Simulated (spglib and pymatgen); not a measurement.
## Nd(ZnP)3: a form to analyse

```
CELL_PARAMETERS angstrom
      4.01969     0.00000     0.00000
     -2.00985     3.48115     0.00000
      0.00000     0.00000    20.01058
ATOMIC_POSITIONS crystal
  Nd 0.00000 0.00000 0.50000
  Nd 0.00000 0.00000 0.00000
  Zn 0.66667 0.33333 0.25000
  Zn 0.33333 0.66667 0.75000
  Zn 0.66667 0.33333 0.63023
  Zn 0.33333 0.66667 0.36977
  Zn 0.33333 0.66667 0.13023
  Zn 0.66667 0.33333 0.86977
  P  0.66667 0.33333 0.08837
  P  0.33333 0.66667 0.91163
  P  0.33333 0.66667 0.58837
  P  0.66667 0.33333 0.41163
  P  0.66667 0.33333 0.75000
  P  0.33333 0.66667 0.25000
```

Q: Write the same structure as an XYZ file.

A: 
```xyz
14
Lattice="4.0197 0.0000 0.0000 -2.0098 3.4812 0.0000 0.0000 0.0000 20.0106" Properties=species:S:1:pos:R:3 pbc="T T T"
Nd     0.0000     0.0000    10.0053
Nd     0.0000     0.0000     0.0000
Zn     2.0098     1.1604     5.0026
Zn     0.0000     2.3208    15.0079
Zn     2.0098     1.1604    12.6113
Zn     0.0000     2.3208     7.3993
Zn     0.0000     2.3208     2.6060
Zn     2.0098     1.1604    17.4046
P      2.0098     1.1604     1.7683
P      0.0000     2.3208    18.2422
P      0.0000     2.3208    11.7736
P      2.0098     1.1604     8.2370
P      2.0098     1.1604    15.0079
P      0.0000     2.3208     5.0026
```

The structure is the DFT-relaxed one (GGA, GGA+U or r2SCAN) of Materials Project entry mp-1209827. (spglib and pymatgen; tolerance 0.01 Å.)
